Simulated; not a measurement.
Migration barriers of vacancies in oxides: PBE bands (plane waves to 420 eV, PAW, climbing-image NEB) beside HSE06 single points at the PBE geometries (a shift taken at Γ is added to the PBE value, only where PBE at Γ is within 0.06 eV of the mesh). Forward barriers of single hops from the lowest site run, static nuclei, no finite-size correction. The rows are a random draw from the bands that converged and passed our checks of state and shape. Saddle orders were checked for a part of the study's bands only and are not shown. Vacancies start on their lattice site; split forms were not set up. Charge states are imposed.

| Defect | Route | Hop (Å), direction in the unit cell | End over start, densest mesh run (eV) | Cell and PBE mesh | HSE06 k-points | PBE (eV) |
|---|---|---|---|---|---|---|
| Ga vacancy in beta Ga2O3, charge -3 | a nearby Ga jumps into the vacancy | 2.91 along (0.00, 0.94, 0.00) | 0.00 | 120 sites, 2×2×2 shifted | shift taken at Γ | 1.43 |
| O vacancy in alpha quartz, charge +2 | a nearby O jumps into the vacancy (strongly reconstructed ends) | 3.04 along (-0.66, -0.21, 0.13) | 0.00 | 243 sites, Γ | same mesh | 2.93 |
| In vacancy in bixbyite In2O3, charge -3 | a nearby In jumps into the vacancy | 3.27 along (-0.24, 0.00, -0.21) | 0.09 | 80 sites, 2×2×2 shifted | same mesh | 2.10 |
| O vacancy in rutile SnO2, charge +2 | a nearby O jumps into the vacancy | 2.77 along (0.10, -0.47, -0.48) | 0.00 | 216 sites, one k-point at (0.250, 0.250, 0.250) | shift taken at Γ | 1.21 |
| O vacancy in rock-salt MgO, charge +2 | a nearby O jumps into the vacancy | 2.86 along (0.48, 0.00, 0.48) | 0.00 | 64 sites, 2×2×2 shifted | same mesh | 2.12 |
| O vacancy in corundum, charge +2 | a nearby O jumps into the vacancy | 2.32 along (-0.56, -0.28, 0.00) | 0.00 | 270 sites, Γ | same mesh | 0.90 |
| O vacancy in corundum, charge +2 | a nearby O jumps into the vacancy | 2.59 along (-0.31, -0.34, -0.16) | 0.00 | 270 sites, Γ | same mesh | 1.81 |
| Ga vacancy in beta Ga2O3, charge -3 | a nearby Ga jumps into the vacancy | 3.00 along (-0.17, -0.48, -0.36) | 0.00 | 120 sites, 2×2×2 shifted | shift taken at Γ | 2.04 |

Problem. What does HSE06 give for each row, and how does it differ from PBE over these rows?

Solution. In the order of the rows: 1.43, 3.27, 2.17, 1.42, 2.10, 0.86, 1.98, 2.01 eV. Against PBE it lies higher in 3 of 8 rows and lower in 0 (differences over 0.07 eV). The mean difference is +0.09 eV (median +0.03) and the mean size 0.11 eV; the largest, +0.34 eV, is in row 2.
